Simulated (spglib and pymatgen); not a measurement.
Simulated powder pattern, Fe Kα, λ = 1.93735 Å (kinematic, ideal powder, no thermal factors, no anomalous dispersion; the 14 strongest lines at most, above 1 %, up to 2θ = 90°):

| 2θ (°) | I/Imax (%) |
|---|---|
| 28.25 | 96 |
| 31.43 | 100 |
| 31.51 | 31 |
| 33.17 | 74 |
| 33.41 | 81 |
| 38.84 | 50 |
| 40.65 | 33 |
| 43.02 | 28 |
| 46.40 | 28 |
| 46.41 | 21 |
| 51.66 | 24 |
| 51.98 | 26 |
| 54.76 | 26 |
| 57.96 | 27 |

Question: Which structure gives this pattern?
A. V6Si5, Ibam (No. 72), a = 7.4475 Å, b = 15.8334 Å, c = 4.8021 Å, α = β = γ = 90.00°
B. BaSi2, P6/mmm (No. 191), a = b = 4.1229 Å, c = 5.1389 Å, α = β = 90.00°, γ = 120.00°
C. BaSi2, Pnma (No. 62), a = 9.0269 Å, b = 6.7873 Å, c = 11.6452 Å, α = β = γ = 90.00°
D. SiO2, I-43m (No. 217), a = b = c = 8.9170 Å, α = β = γ = 90.00°

Answer: C, BaSi2, Pnma (No. 62), a = 9.0269 Å, b = 6.7873 Å, c = 11.6452 Å, α = β = γ = 90.00°

Other candidates: BaSi2, DFT-relaxed, Materials Project mp-7701; V6Si5, DFT-relaxed, Materials Project mp-976; SiO2, DFT-relaxed, Materials Project mp-1188220.

The structure is the DFT-relaxed one (GGA, GGA+U or r2SCAN) of Materials Project entry mp-1477. Worked out with spglib and pymatgen to 0.01 Å.
